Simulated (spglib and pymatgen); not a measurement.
## NdSnIr in P-62m

```cif
data_Ir3Nd3Sn3
_chemical_formula_sum 'Nd3 Sn3 Ir3'
_space_group_name_H-M_alt 'P-62m'
_space_group_IT_number 189
_space_group_name_Hall 'P -6 -2'
_cell_length_a 7.44372
_cell_length_b 7.44372
_cell_length_c 4.18903
_cell_angle_alpha 90.000
_cell_angle_beta 90.000
_cell_angle_gamma 120.000
loop_
_atom_site_label
_atom_site_type_symbol
_atom_site_symmetry_multiplicity
_atom_site_Wyckoff_symbol
_atom_site_fract_x
_atom_site_fract_y
_atom_site_fract_z
_atom_site_occupancy
Nd1 Nd 3 f 0.00000 0.58722 0.00000 1
Sn1 Sn 3 g 0.75019 0.75019 0.50000 1
Ir1 Ir 2 d 0.33333 0.66667 0.50000 1
Ir2 Ir 1 a 0.00000 0.00000 0.00000 1
```

Question: Decompose the zone-centre vibrations into irreducible representations and say which are IR or Raman active.

Answer: Point group -6m2, 9 atoms in the primitive cell, 27 modes. Γ = 2A1' + 2A2' + 7E' + A1'' + 4A2'' + 2E''. Acoustic: E' + A2''. IR active: 6E' + 3A2''. Raman active: 2A1' + 6E' + 2E''. Silent: 2A2' + A1''. (Labels as in phonopy's character tables, standard setting.)

The structure is the DFT-relaxed one (GGA, GGA+U or r2SCAN) of Materials Project entry mp-1205749. Analysis: spglib and pymatgen, 0.01 Å.
